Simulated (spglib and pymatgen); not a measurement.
A powder of GdSiRu is tetragonal.

Simulated powder pattern, Cu Kα1, λ = 1.54056 Å (kinematic, ideal powder, no thermal factors, no anomalous dispersion; the 18 strongest lines at most, above 1 %, up to 2θ = 90°):

| 2θ (°) | I/Imax (%) |
|---|---|
| 13.18 | 23 |
| 25.04 | 95 |
| 30.16 | 15 |
| 33.04 | 95 |
| 34.21 | 71 |
| 40.27 | 28 |
| 40.60 | 100 |
| 43.18 | 73 |
| 50.56 | 30 |
| 56.21 | 34 |
| 59.27 | 22 |
| 60.51 | 33 |
| 62.71 | 24 |
| 72.74 | 18 |
| 76.10 | 21 |
| 77.20 | 16 |
| 77.42 | 29 |
| 78.09 | 12 |

What lattice and cell parameters give these lines?

Centring P, a = b = 4.1869 Å, c = 6.7130 Å, α = β = γ = 90.00°. Lines: 13.18° (001), 25.04° (101), 30.16° (110), 33.04° (111), 34.21° (102), 40.27° (003), 40.60° (112), 43.18° (200), 50.56° (211), 56.21° (212), 59.27° (104), 60.51° (203), 62.71° (220), 72.74° (311), 76.10° (214), 77.20° (223), 77.42° (312), 78.09° (115). The structure behind the pattern has space group P4/nmm, origin choice 1 (No. 129); the lines alone need not fix it.

Coordinates from mp-19875 of the Materials Project (computed, not measured). By spglib and pymatgen, symprec 0.01 Å.
